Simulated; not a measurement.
# A thicker film of BaTiO3 (001), TiO2 faces from two thinner ones

In a field along its normal an insulating film takes a dipole p. Written as a length, p/(ε₀AE), it should grow by 1 − 1/ε for each ångström added.

**Method.** Plane waves with PAW datasets (the program's set soft_2), PBEsol; perovskite films relaxed at a bulk in-plane lattice constant near the measured one, then held in weak fields of both signs with a dipole correction (A is the cell's area, E the outer field).

```
    run  distance between the outer atoms (Å)  p/(ε₀AE) (Å)
2 units                                 7.857         8.578
3 units                                11.808        11.931
5 units                                19.708             ?
```

Q: Estimate the withheld value from the rows shown.

Two rows fix a line: slope = (11.931 − 8.578) / (11.808 − 7.857) = 0.8486, intercept 1.9106. That slope means ε = 1/(1 − 0.8486) = 6.61. At 19.708 it gives 0.8486 × 19.708 + 1.9106 = 18.635 Å, beyond the rows fitted. Rounding of the rows alone allows about ±0.005 Å there; two rows can't show whether the line holds.

The run itself gives 18.661 Å: a miss of +0.026 Å, or 0.1 % of the value. The length is met to within 1 %, though ε is more sensitive than the length: the two thickest films give ε = 6.75.

Caveats: This is the electronic response alone. A unit is one step of the cut along the normal (a plane, a pair of planes or a cell), and the layers relax along it, away from their bulk spacing where the functional's lattice constant differs from the one held.

Wall times in the study that this comes from, which may hold more runs than are used here (PBEsol, k-mesh 8×8×1, cutoff 420 eV), all on 4 threads of Arm Neoverse V1, shared host:

| run | formula | atoms | runs | wall time |
| --- | --- | --- | --- | --- |
| relaxation of atoms | Ba2Ti3O8 | 13 | 3 | 69 s to 2.2 min each |
| SCF | Ba2Ti3O8 | 13 | 2 | 23 s each |
| relaxation of atoms | Ba3Ti4O11 | 18 | 1 | 3.6 min |
| SCF | Ba3Ti4O11 | 18 | 2 | 44 s each |
| relaxation of atoms and DOS | Ba5Ti6O17 | 28 | 1 | 9.4 min |
| SCF | Ba5Ti6O17 | 28 | 2 | 1.8 to 1.9 min each |
| relaxation of atoms | Ba5Ti6O17 | 28 | 2 | 7.1 to 7.6 min each |

[Logs are printed without paths, hosts, clocks, repeated set-up lines and the standing remarks that a program may print on its own settings, such as how far it seeks lower states.]
